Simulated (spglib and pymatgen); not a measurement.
## Sr(YSe2)2 in Pnma

Space group Pnma (No. 62); a = 12.633 Å, b = 4.140 Å, c = 14.956 Å, α = 90.00°, β = 90.00°, γ = 90.00°

```csv
atom,site,symmetry,x,y,z
Sr,4c,.m.,0.2603,0.2500,0.1653
Y,4c,.m.,0.4392,0.2500,0.3887
Y,4c,.m.,0.0848,0.7500,0.4022
Se,4c,.m.,0.2035,0.2500,0.8281
Se,4c,.m.,0.1283,0.2500,0.5312
Se,4c,.m.,0.0299,0.2500,0.2842
Se,4c,.m.,0.0915,0.7500,0.0766
```

Problem. How many optical modes are there at Γ, of which symmetry, and which show in IR and Raman spectra?

Solution. Point group mmm, 28 atoms in the primitive cell, 84 modes. Γ = 14Ag + 7B1g + 14B2g + 7B3g + 7Au + 14B1u + 7B2u + 14B3u. Acoustic: B1u + B2u + B3u. IR active: 13B1u + 6B2u + 13B3u. Raman active: 14Ag + 7B1g + 14B2g + 7B3g. Silent: 7Au. (Labels as in phonopy's character tables, standard setting.)

The structure is the DFT-relaxed one (GGA, GGA+U or r2SCAN) of Materials Project entry mp-1193100. (spglib and pymatgen; tolerance 0.01 Å.)
